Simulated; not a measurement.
The crystal is K2ZrI5Br (vacancy-ordered double perovskite-derived) (I4mm).

Symmetry: I4mm, No. 107, tetragonal system. Conventional cell: a = 8.104 Å, b = 8.104 Å, c = 10.854 Å, α = 90.00°, β = 90.00°, γ = 90.00°. K has 10 I at 3.94 to 4.05 Å and 2 Br at 4.05 Å nearest. Nearest to Zr lie 1 Br at 2.60 Å and 5 I at 2.84 to 2.87 Å. Br has 1 Zr at 2.60 Å and 4 K at 4.05 Å nearest. I has 1 Zr at 2.87 Å and 4 K at 3.94 to 3.96 Å nearest. Nearest to I lie 1 Zr at 2.84 Å and 4 K at 4.05 Å. It derives from K2ZrI6. Farther neighbours and most contacts between anions are not listed.

```xyz
9
Lattice="-4.0522 4.0522 5.4269 4.0522 -4.0522 5.4269 4.0522 4.0522 -5.4269" Properties=species:S:1:pos:R:3 pbc="T T T"
K     4.0522    0.0000    2.6977
K     0.0000    4.0522    2.6977
Zr    0.0000    0.0000   -0.0713
Br    0.0000    0.0000    8.1871
I     2.0263   -2.0263    5.4273
I    -2.0263    2.0263    5.4273
I     0.0000    0.0000    2.7677
I     2.0258    2.0258    0.0004
I     2.0263    2.0263    5.4273
```

The structure was relaxed with PBE-D3(BJ). The runs that relaxed it are not among those shown. Spin-orbit coupling is left out unless a run names it.

Gaps computed with an electronic-structure code without a self-energy: PBE 1.51 eV and PBE+SOC 1.29 eV.

Q: What gap should G0W0 on PBE give (4×4×4 mesh, 1794 empty bands, screening to 170 eV, PAW set soft_1 files)?

About 3.10 eV: on its mesh the run moves the gap from 1.51 eV by +1.59 eV. Spin-orbit coupling is not in that value; its −0.22 eV at the PBE level would bring it to about 2.88 eV. Bands and cutoff are finite, so the gap is not at the basis limit. The miss can reach some tenths of an eV and take either sign; the mesh is an error of its own. The many-body steps are scalar-relativistic: spin-orbit coupling is not in them.

Measured cost of this study's runs, whether or not they are used above (K2ZrI5Br, 9 atoms, k-mesh 4×4×4, cutoff 420 eV), all on 1 × NVIDIA H100 80GB HBM3 (shared by up to 6 runs) with 2 threads of AMD EPYC 7R13 (Zen 3), shared host:

| run | level | empty bands | screening cutoff | frequencies | wall time |
| --- | --- | --- | --- | --- | --- |
| SCF and bands | PBE | – | – | – | 9.8 s |
| G0W0 | PBE | 1794 | 170 eV | contour deformation | 6.4 min |
| SCF and bands | PBE, spin-orbit | – | – | – | 11 s |

[Paths, hosts, dates, memory and timing lines, banners, echoed tables and standing remarks are left out of the program output.]

[Logs are printed without paths, hosts, clocks, repeated set-up lines and the standing remarks that a program may print on its own settings, such as how far it seeks lower states.]

[Runs of the session that timed out or met a known fault of the program may be left out.]

[Cells called generated may have been cut or substituted from an entry of the Crystallography Open Database or the Materials Project.]

[Hosts, paths, dates, database ids (printed as entryN), source tags and the programs' standing remarks are cut or masked in the printed files.]
